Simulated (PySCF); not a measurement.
Gas-phase reaction: SiF4 + SiBr2 → 2 SiF2 + Br2

Computed with PySCF (xtb for GFN2) and rigid-rotor harmonic-oscillator thermochemistry at 1 bar. Table values come from the NASA 1993 polynomials. After a fit of one offset per element over all species, the range-separated, M06-2X, PBE0/def2-QZVP and CCSD(T)/def2-TZVPP enthalpies, where run, lie to one side of the table for SiF2 (-43 kJ/mol): a fault of the table's entry, another state or a shared error of the levels is possible; this was not checked at source. † marks an energy on the PBE0/def2-TZVP geometry and frequencies; other levels use their own. CCSD(T) freezes the core. 6-31G* has spherical d functions here. All species are closed-shell singlets. Br: all electrons, no relativistic terms. For this reaction the table lies outside the span of B3LYP, CCSD(T), M06-2X, MP2, PBE0, r2SCAN, ωB97M-V, ωB97X-V in their largest bases here; which side is off was not settled. CCSD(T) isn't extrapolated to the basis-set limit; its ΔH°(298 K) is 415.1 kJ in def2-SVP and 434.1 kJ in def2-TZVPP. The harmonic model lacks anharmonicity and excited electronic states, which grow with temperature; levels with a mode under 35 cm⁻¹ are left out. The table's entry may be an old estimate for SiBr2, SiF2 (not checked at source).

log10 K (1 bar standard state):

```
T (K)  table  CCSD(T)/def2-SVP†  GFN2-xTB  HF/6-31G*  PBE/def2-SVP  PBE0/def2-TZVP
-----  -----  -----------------  --------  ---------  ------------  --------------
500    -45.7              -34.5     -25.7      -37.7         -32.9           -36.5
800    -25.3              -18.3     -13.1      -20.3         -17.3           -19.6
1400   -10.8               -6.9      -4.2       -8.0          -6.4            -7.6
1600    -8.5               -5.0      -2.7       -6.0          -4.6            -5.6
2500    -2.5               -0.3       0.9       -0.9          -0.1            -0.7
```
Ten kJ in ΔG° is worth 1.04 decades in K at 500 K and 0.21 at 2500 K.
